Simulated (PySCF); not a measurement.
A series of substituents X on one scaffold: benzene 1,4. Isolated molecules, 0 K electronic values unless said otherwise. One relaxed conformer stands for each flexible species; it need not be the lowest. Strings in code marks are SMILES.

The HOMO–LUMO gap from two functionals at the same geometries (B3LYP-D3(BJ)/def2-SVP), both in PySCF: PBE-D3(BJ)/def2-SVP and B3LYP-D3(BJ)/def2-SVP. B3LYP has the VWN-RPA correlation part, as in Gaussian. 

| species | PBE-D3(BJ)/def2-SVP (eV) |
|---|---|
| X = fluoro (`Fc1ccc(F)cc1`) | 4.31 |
| X = ethynyl | 3.37 |
| X = trifluoromethyl (`FC(F)(c1ccc(cc1)C(F)(F)F)F`) | 4.79 |
| X = formyl (`c1cc(ccc1C=O)C=O` (O–C–C–C torsion 0°, C–C–C–O torsion 180°)) | 2.48 |
| X = boryl (`c1(B)ccc(cc1)B`) | 3.07 |
| X = hydroxy | 3.66 |

**Question.** What does B3LYP-D3(BJ)/def2-SVP give for each?

**Answer.** 
- X = fluoro (`Fc1ccc(F)cc1`): 5.92
- X = ethynyl: 4.71
- X = trifluoromethyl (`FC(F)(c1ccc(cc1)C(F)(F)F)F`): 6.27
- X = formyl (`c1cc(ccc1C=O)C=O` (O–C–C–C torsion 0°, C–C–C–O torsion 180°)): 4.60
- X = boryl (`c1(B)ccc(cc1)B`): 4.46
- X = hydroxy: 5.23
Over these rows, drawn at random from the members with no instability flagged (it was tested for open shells, ions and some series alone), PBE minus B3LYP-D3(BJ): mean -1.58 eV, from -2.11 eV to -1.34 eV.
